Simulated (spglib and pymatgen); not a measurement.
**Ca2LaTaO6: one structure**

An unreduced description of a crystal follows.

```
Ca2LaTaO6
1.0
    5.66501    -5.91360     0.00000
    5.66501     0.00000     0.00000
  -11.30288     0.00000     8.17097
Ca La O Ta
4 2 12 2
Direct
  0.05701   0.37430   0.29787
  0.61401   0.34300   0.05267
  0.56201   0.36930   0.79787
  0.00501   0.45200   0.55267
  0.11371   0.29480   0.04287
  0.50531   0.40320   0.54287
  0.84141   0.77650   0.22807
  0.10861   0.98000   0.56817
  0.61491   0.66120   0.52647
  0.33891   0.40090   0.86577
  0.38201   0.15900   0.24597
  0.87991   0.94340   0.85007
  0.00411   0.77200   0.02647
  0.73911   0.58420   0.35007
  0.51041   0.07820   0.06817
  0.28011   0.95970   0.36577
  0.77761   0.34030   0.72807
  0.23701   0.80400   0.74597
  0.05691   0.37070   0.79587
  0.56211   0.36550   0.29587
```

**Question.** Determine the space group and list the independent atoms.

**Answer.** Monoclinic, point group m, Pearson symbol mP20; the primitive cell holds 20 atoms. Sites, in one of the equivalent choices of origin:

Space group Pc (No. 7); a = 5.6650 Å, b = 5.9136 Å, c = 9.9272 Å, α = 90.00°, β = 124.61°, γ = 90.00°

```json
[
 {"atom": "Ca", "site": "2a", "symmetry": "1", "x": "0.2706", "y": "0.1955", "z": "0.2553"},
 {"atom": "Ca", "site": "2a", "symmetry": "1", "x": "0.4997", "y": "0.2475", "z": "0.0005"},
 {"atom": "La", "site": "2a", "symmetry": "1", "x": "0.7319", "y": "0.6958", "z": "0.2455"},
 {"atom": "Ta", "site": "2a", "symmetry": "1", "x": "0.9980", "y": "0.2474", "z": "0.4985"},
 {"atom": "O", "site": "2a", "symmetry": "1", "x": "0.7561", "y": "0.0319", "z": "0.9307"},
 {"atom": "O", "site": "2a", "symmetry": "1", "x": "0.2403", "y": "0.4706", "z": "0.0684"},
 {"atom": "O", "site": "2a", "symmetry": "1", "x": "0.1159", "y": "0.1946", "z": "0.7291"},
 {"atom": "O", "site": "2a", "symmetry": "1", "x": "0.8867", "y": "0.2991", "z": "0.2708"},
 {"atom": "O", "site": "2a", "symmetry": "1", "x": "0.3395", "y": "0.0704", "z": "0.5527"},
 {"atom": "O", "site": "2a", "symmetry": "1", "x": "0.6613", "y": "0.4275", "z": "0.4486"}
]
```

Coordinates from mp-1227477 of the Materials Project (computed, not measured). Analysis: spglib and pymatgen, 0.01 Å.
